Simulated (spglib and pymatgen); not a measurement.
```
CELL_PARAMETERS angstrom
     -3.63287     3.63287     4.54162
      3.63287    -3.63287     4.54162
      3.63287     3.63287    -4.54162
ATOMIC_POSITIONS crystal
  Ba 0.75000 0.75000 0.00000
  Ba 0.25000 0.25000 0.00000
  Te 0.36394 0.86394 0.22788
  Te 0.63606 0.13606 0.77212
  Te 0.86394 0.63606 0.50000
  Te 0.13606 0.36394 0.50000
```

### Question
Give it as an XYZ file.

### Answer

```xyz
6
Lattice="-3.6329 3.6329 4.5416 3.6329 -3.6329 4.5416 3.6329 3.6329 -4.5416" Properties=species:S:1:pos:R:3 pbc="T T T"
Ba     0.0000     0.0000     6.8124
Ba     0.0000     0.0000     2.2708
Te     2.6443    -0.9886     4.5416
Te     0.9886     4.6215     0.0000
Te     0.9886     2.6443     4.5416
Te     2.6443     0.9886     0.0000
```

Structure: Materials Project mp-2150, relaxed with DFT. By spglib and pymatgen, symprec 0.01 Å.
